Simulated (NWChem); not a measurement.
System: CH₆FNOSi; SMILES O([Si@H](N)F)C

```xyz
11

C      0.0510     2.0202     0.5295
O      0.2498     1.1147    -0.5522
Si     0.0525    -0.5125    -0.4595
N     -1.4304    -0.9031     0.3122
F      1.1725    -1.2241     0.4592
H      0.9805     2.1427     1.0980
H     -0.7384     1.6726     1.2058
H     -0.2355     2.9906     0.1128
H      0.2532    -0.9736    -1.8475
H     -1.5183    -1.7557     0.8500
H     -2.3202    -0.6022    -0.0638
```
Atoms are numbered in this order, from 1.

Results from NWChem. Pople sets run with spherical d functions. All runs use the structure optimised with B3LYP/6-31G* (spherical d).

For level TPSS/3-21G:

```yaml
highest occupied level (eV): -5.78
orbital gap (eV): 7.41
dipole (D): 2.67
```

Question: Estimate the same quantities for level TPSS/6-31+G*.

Answer: 
- highest occupied level (eV) = -6.49
- orbital gap (eV) = 6.04
- dipole (D) = 2.46
